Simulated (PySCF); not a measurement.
Gas-phase reaction: 3 WO2F2 + 2 O3 = 3 WO3 + 3 F2O

Energies from PySCF (xtb for GFN2), thermal terms from the rigid-rotor harmonic-oscillator model, ideal gas at 1 bar. † marks an energy on the PBE0/def2-TZVP geometry and frequencies; other levels use their own. MP2 and CCSD(T) freeze the core. All species are closed-shell singlets. B3LYP is the form with VWN-RPA correlation. W: scalar-relativistic def2 core potential, no spin-orbit coupling. WO2F2: computed as isolated molecules; such fragments, hydroxides, amides, oligomers or adducts are transient or little studied in the gas. MP2 isn't extrapolated to the basis-set limit; its ΔH°(298 K) is 1857.9 kJ in def2-SVP and 1852.5 kJ in def2-TZVPP. CCSD(T) isn't extrapolated to the basis-set limit; its ΔH°(298 K) is 1796.7 kJ in def2-SVP and 1795.3 kJ in def2-TZVPP. The harmonic model lacks anharmonicity and excited electronic states, which grow with temperature; levels with a mode under 35 cm⁻¹ are left out. Strong static correlation: O3. Warning, large T1 diagnostic: O3, WO2F2, WO3 (CCSD(T)/def2-SVP†). Warning, point group unlike the PBE0 one: WO2F2 (GFN2-xTB).

```
level               ΔE electronic, kJ  ΔH°(298 K), kJ  ΔS°(298 K), J/K  ΔG°(1000 K), kJ
------------------  -----------------  --------------  ---------------  ---------------
B3LYP/def2-TZVP†                 1756            1745              166             1585
BLYP/def2-TZVP†                  1707            1697              166             1537
CCSD(T)/def2-SVP†                1807            1797              166             1637
GFN2-xTB                         1848            1831              164             1671
M06-2X/def2-TZVP†                1772            1761              166             1602
MP2/def2-SVP†                    1868            1858              166             1698
PBE/def2-TZVP†                   1728            1718              166             1558
ωB97X-V/def2-TZVP†               1805            1795              166             1635
```
ΔH° is lowest at BLYP/def2-TZVP† and highest at MP2/def2-SVP†. No reference value is set beside these.
